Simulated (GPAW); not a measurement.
# Polarising 2H-VOS monolayer with a field along the normal

The dipole of the cell at several fields, atoms fixed. What does the strongest field give, and what length does the slope stand for?

**Method.** GPAW 26.7.0, plane waves (500 eV), PAW setups, PBE, 12×12 mesh, a dipole layer in the vacuum; geometry relaxed without an applied field with GPAW. The cell's area is 7.50 Å², and e/ε0 = 180.95 V Å.

What came out, but for one run:

| field (V/Å) | dipole (e Å) |
| --- | --- |
| −0.2 | −0.0742 |
| −0.1 | −0.0568 |
| −0.05 | −0.0481 |
| 0.05 | −0.0306 |
| 0.1 | −0.0219 |
| 0.2 | −0.0044 |
| 0.3 | ? |

**Question.** What is the dipole at 0.3 V/Å?

Worked answer. A line through the 6 points has the slope α = 0.175 e Å per V/Å and the intercept p₀ = −0.0393 e Å (r.m.s. residual 2.7e−05). At 0.3 V/Å it gives p = −0.0393 + 0.175 × 0.3 = 0.0130 e Å; the run gives 0.0131 e Å, so the response stays linear to 0.2 % of the induced part. Dividing by ε0 and the area: α/(ε0 A) = 0.175 × 180.95 / 7.50 = 4.21 Å, against 2.62 Å between the outer nuclei.

Caveats: This is the electronic response alone; ions that move would add to it in polar layers. Spin-polarised runs started from parallel moments; another order may lie lower. Layers with unlike faces were relaxed with their cell in a fully periodic cell without the dipole layer, so their atoms felt a small spurious field.

Measured cost of this study's runs, whether or not they are used above (GPAW, PBE, spin-polarised, VSO, 3 atoms, k-mesh 12×12), all on 1 thread of AMD EPYC 9B45 (Zen 5), shared host:

| run | cutoff | runs | wall time |
| --- | --- | --- | --- |
| relaxation | 600 eV | 1 | 2.8 min |
| whole script | 500 eV | 8 | 20 to 68 s each |
